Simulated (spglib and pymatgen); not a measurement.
**Pr₃RuBr₃: one structure**

This cell was written in a non-standard basis with a shifted origin.

```xyz
14
Lattice="7.1718 6.2784 2.7387 10.6213 8.2194 -8.7465 -11.7970 -4.1638 9.0788" Properties=species:S:1:pos:R:3 pbc="T T T"
Br     4.1230     4.8447     2.8101
Br    -2.1420     0.7363     3.7918
Br     6.4242     7.8922     0.7539
Br     6.1780     5.9082    -2.8986
Br     0.7166     5.8771     5.1532
Br     0.0887     3.7595     1.7810
Pr     7.9274     8.5490    -1.9438
Pr     1.1384     4.3157    -1.2930
Pr     1.6652     6.4098     2.0084
Pr    -0.8599     3.2269     4.9258
Pr     4.6749     5.2515    -0.2009
Pr    -0.3331     5.3209     8.2272
Ru    -8.2902    -1.4091     8.2227
Ru    -1.5259     2.8263     7.4580
```

Question: What is the symmetry of this crystal? Give space group, standard cell and sites.

Answer: Monoclinic, point group 2/m, Pearson symbol mP14; the primitive cell holds 14 atoms. Sites, in one of the equivalent choices of origin:

Space group P2₁/m (No. 11); a = 8.9673 Å, b = 4.2357 Å, c = 12.1481 Å, α = γ = 90.00°, β = 92.88°

| atom | site | symmetry | x | y | z |
|---|---|---|---|---|---|
| Pr | 2e | m | 0.3199 | 0.2500 | 0.6208 |
| Pr | 2e | m | 0.1062 | 0.7500 | 0.3850 |
| Pr | 2e | m | 0.8794 | 0.2500 | 0.1595 |
| Ru | 2e | m | 0.1101 | 0.7500 | 0.6222 |
| Br | 2e | m | 0.3963 | 0.2500 | 0.3700 |
| Br | 2e | m | 0.1201 | 0.7500 | 0.1144 |
| Br | 2e | m | 0.3588 | 0.2500 | 0.8749 |

Structure: Materials Project mp-1209743, relaxed with DFT. (spglib and pymatgen; tolerance 0.01 Å.)
